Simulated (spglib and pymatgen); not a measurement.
```
ErWClO4
1.0
    5.16449    -3.66023     0.00000
    5.16449     3.66023     0.00000
   -2.14180     0.00000     6.62650
Er W Cl O
2 2 2 8
Direct
  0.77757   0.77757   0.88064
  0.22243   0.22243   0.11936
  0.63706   0.63706   0.26557
  0.36294   0.36294   0.73443
  0.98867   0.98867   0.22709
  0.01133   0.01133   0.77291
  0.70447   0.70447   0.53633
  0.29553   0.29553   0.46367
  0.54694   0.54694   0.80727
  0.45306   0.45306   0.19273
  0.49291   0.10523   0.84452
  0.50709   0.89477   0.15548
  0.89477   0.50709   0.15548
  0.10523   0.49291   0.84452
```

Give the reciprocal lattice vectors (with 2π) and the volume of the Brillouin zone.

rows in 1/Å:
```
 0.6083  -0.8583   0.1966
 0.6083   0.8583   0.1966
 0.0000   0.0000   0.9482
```

Zone volume 0.9901 Å⁻³.

Reduce the Γ-centred 6×6×6 Monkhorst–Pack mesh by symmetry and time reversal: how many points are left?

68 of 216.

Structure: Materials Project mp-1103556, relaxed with DFT. (spglib and pymatgen; tolerance 0.01 Å.)
